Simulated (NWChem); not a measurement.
|  | SMILES | formula | geometry optimised at |
|---|---|---|---|
| A | C[Si@H](O)CF | C2H7FOSi | PBE-D3(BJ)/def2-SVP |
| B | [O]([AlH][Cl])[SiH3] | AlSiH4OCl | B3LYP/6-31G* (spherical d) |
| C | F[C@H]1C=CC1 | C4H5F | B3LYP/6-31G* (spherical d) |
| D | [F][In]([Cl])[Cl] | InCl2F | PBE-D3(BJ)/def2-SVP |

**Question.** Rank by vertical ionisation energy (ΔSCF), lowest first, as NWChem gives it at LRC-wPBEh/def2-SVP; def2 core potentials past Kr. Flexible species stand in one conformer each, which need not be the lowest.

**Answer.** C (10.12 eV), A (10.40 eV), B (11.21 eV), D (11.99 eV)
